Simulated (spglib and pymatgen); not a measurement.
```
CELL_PARAMETERS angstrom
      3.60346    -5.05803     0.00000
      3.60346     5.05803     0.00000
      0.00000     0.00000     7.20468
ATOMIC_POSITIONS crystal
  Li 0.50000 0.00000 0.23381
  Li 0.50000 0.00000 0.76619
  Li 0.00000 0.50000 0.76619
  Li 0.00000 0.50000 0.23381
  Li 0.50000 0.50000 0.00000
  Cr 0.50000 0.50000 0.50000
  Cl 0.26943 0.26943 0.26805
  Cl 0.73057 0.73057 0.73195
  Cl 0.73057 0.73057 0.26805
  Cl 0.26943 0.26943 0.73195
  Cl 0.26662 0.73338 0.50000
  Cl 0.73338 0.26662 0.50000
  Cl 0.25198 0.74802 0.00000
  Cl 0.74802 0.25198 0.00000
```

Question: Compute the reciprocal basis b1, b2, b3 (a_i·b_j = 2π δ_ij).

Answer: rows in 1/Å:
```
 0.8718  -0.6211   0.0000
 0.8718   0.6211   0.0000
 0.0000   0.0000   0.8721
```

Zone volume 0.9445 Å⁻³.

Question: Reduce the Γ-centred 4×4×3 Monkhorst–Pack mesh by symmetry and time reversal: how many points are left?

Answer: 14 of 48.

Structure: Materials Project mp-23361, relaxed with DFT. Analysis: spglib and pymatgen, 0.01 Å.
